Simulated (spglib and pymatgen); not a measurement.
Film: CsGdZnTe3, Cmcm (No. 63), a = 4.4491 Å, b = 17.0513 Å, c = 11.8149 Å, α = β = γ = 90.00°.

Substrate: AlN, P6₃mc (No. 186), a = b = 3.1286 Å, c = 5.0170 Å, α = β = 90.00°, γ = 120.00°; face (100).

### Question
Find a small coincidence cell for low-index faces of CsGdZnTe3 on AlN (100), and its misfit.

### Answer
This is not unique; one that fits is lattice matching after Zur and McGill, cells up to 250 Å², about 3 % in length and 1 % in angle, strain as put on the film; geometry alone, chemistry at the interface ignored.

```json
[
 {"film face": "(100)", "film meshes": "none", "substrate meshes": "–", "area (Å²)": "–", "side 1 (Å)": "–", "side 2 (Å)": "–", "angle (°)": "–", "strain 1 (%)": "–", "strain 2 (%)": "–"},
 {"film face": "(010)", "film meshes": "none", "substrate meshes": "–", "area (Å²)": "–", "side 1 (Å)": "–", "side 2 (Å)": "–", "angle (°)": "–", "strain 1 (%)": "–", "strain 2 (%)": "–"},
 {"film face": "(001)", "film meshes": "6", "substrate meshes": "15", "area (Å²)": "235.4", "side 1 (Å)": "13.74", "side 2 (Å)": "17.74", "angle (°)": "75.0", "strain 1 (%)": "+2.9", "strain 2 (%)": "+0.7"},
 {"film face": "(110)", "film meshes": "none", "substrate meshes": "–", "area (Å²)": "–", "side 1 (Å)": "–", "side 2 (Å)": "–", "angle (°)": "–", "strain 1 (%)": "–", "strain 2 (%)": "–"}
]
```

AlN: Structure: Materials Project mp-661, relaxed with DFT.

Structure: Materials Project mp-1104469, relaxed with DFT. Analysis: spglib and pymatgen, 0.01 Å.
